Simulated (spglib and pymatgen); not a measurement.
```cif
data_H8Cu4K4O20P4
_chemical_formula_sum 'K4 Cu4 H8 P4 O20'
_space_group_name_H-M_alt 'P21/c'
_space_group_IT_number 14
_space_group_name_Hall '-P 2ybc'
_cell_length_a 10.59878
_cell_length_b 6.87779
_cell_length_c 6.80910
_cell_angle_alpha 90.000
_cell_angle_beta 92.791
_cell_angle_gamma 90.000
loop_
_space_group_symop_operation_xyz
  'x, y, z'
  '-x, -y, -z'
  '-x, y+1/2, -z+1/2'
  'x, -y+1/2, z+1/2'
loop_
_atom_site_label
_atom_site_type_symbol
_atom_site_symmetry_multiplicity
_atom_site_Wyckoff_symbol
_atom_site_fract_x
_atom_site_fract_y
_atom_site_fract_z
_atom_site_occupancy
K1 K 4 e 0.31510 0.92390 0.03580 1
Cu1 Cu 4 e 0.00740 0.70360 0.27920 1
H1 H 4 e 0.42060 0.36520 0.15800 1
H2 H 4 e 0.40990 0.21370 0.33130 1
P1 P 4 e 0.17620 0.03400 0.49920 1
O1 O 4 e 0.31310 0.03640 0.44070 1
O2 O 4 e 0.16330 0.61370 0.17080 1
O3 O 4 e 0.08540 0.96430 0.31750 1
O4 O 4 e 0.12980 0.25730 0.04940 1
O5 O 4 e 0.46130 0.32200 0.28350 1
```

Q: Decompose the zone-centre vibrations into irreducible representations and say which are IR or Raman active.

A: Point group 2/m, 40 atoms in the primitive cell, 120 modes. Γ = 30Ag + 30Bg + 30Au + 30Bu. Acoustic: Au + 2Bu. IR active: 29Au + 28Bu. Raman active: 30Ag + 30Bg. Silent: none. (Labels as in phonopy's character tables, standard setting.)

Coordinates from mp-706287 of the Materials Project (computed, not measured). Worked out with spglib and pymatgen to 0.01 Å.
